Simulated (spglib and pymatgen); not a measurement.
# Sr$_{2}$LiGe$_{3}$: one structure

Consider the following.

```
Sr2LiGe3
1.0
    0.00000     4.59873     7.48505
    4.34779     0.00000     7.48505
    4.34779     4.59873     0.00000
Li Sr Ge
2 4 6
Direct
  0.66616   0.66616   0.33384
  0.33384   0.33384   0.66616
  0.24195   0.75805   0.24195
  0.75805   0.24195   0.75805
  0.75000   0.75000   0.75000
  0.25000   0.25000   0.25000
  0.66685   0.16773   0.33315
  0.33315   0.83227   0.66685
  0.16773   0.66685   0.83227
  0.83227   0.33315   0.16773
  0.83413   0.83413   0.16587
  0.16587   0.16587   0.83413
```

**Question.** What is the symmetry of this crystal? Give space group, standard cell and sites.

**Answer.** Orthorhombic, point group mmm, Pearson symbol oF48; the primitive cell holds 12 atoms. Sites, in one of the equivalent choices of origin:

Space group Fmmm (No. 69); a = 8.6956 Å, b = 9.1975 Å, c = 14.9701 Å, α = β = γ = 90.00°

| atom | site | symmetry | x | y | z |
|---|---|---|---|---|---|
| Li | 8i | mm2 | 0.0000 | 0.0000 | 0.3338 |
| Sr | 8h | m2m | 0.0000 | 0.2420 | 0.0000 |
| Sr | 8f | 222 | 0.2500 | 0.2500 | 0.2500 |
| Ge | 16n | .m. | 0.2504 | 0.0000 | 0.0827 |
| Ge | 8i | mm2 | 0.0000 | 0.0000 | 0.1659 |

Coordinates from mp-1103453 of the Materials Project (computed, not measured). Worked out with spglib and pymatgen to 0.01 Å.
